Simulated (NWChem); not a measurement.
|  | SMILES | formula | geometry optimised at |
|---|---|---|---|
| A | Cl[SiH2]S[SiH2]Cl | Si2H4SCl2 | B3LYP/6-31G* (spherical d) |
| B | C/C=C/OC | C4H8O | PBE0/def2-SVP |
| C | O[SiH](O)[GeH3] | GeSiH6O2 | PBE-D3(BJ)/def2-SVP |
| D | O([Si]Br)C | CH3BrOSi, singlet | PBE-D3(BJ)/def2-SVP |

Task: Rank by dipole moment, lowest first, as NWChem gives it at HCTH/407/6-31G*. Flexible species stand in one conformer each, which need not be the lowest.

Result: A (0.08 D), B (1.39 D), D (2.06 D), C (3.01 D)
